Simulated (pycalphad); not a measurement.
**Phase fractions of Al-1.23Sn-14.04Zn (at.%)**

Computed with pycalphad from the COST 507 light-alloy database (1999), at 1 atm. The data set is of 1999 and partly superseded. Phase fractions are per mole of atoms.

```tsv
T (K)	liquid	fcc	hcp (Zn)	bct (Sn)
900	1.000	-	-	-
860	0.593	0.407	-	-
820	0.212	0.788	-	-
780	0.102	0.898	-	-
740	0.065	0.935	-	-
700	0.047	0.953	-	-
660	0.036	0.964	-	-
620	0.028	0.972	-	-
580	0.022	0.978	-	-
540	0.018	0.965	0.017	-
500	0.015	0.918	0.066	-
460	-	0.892	0.095	0.012
420	-	0.876	0.112	0.012
380	-	0.864	0.123	0.012
```
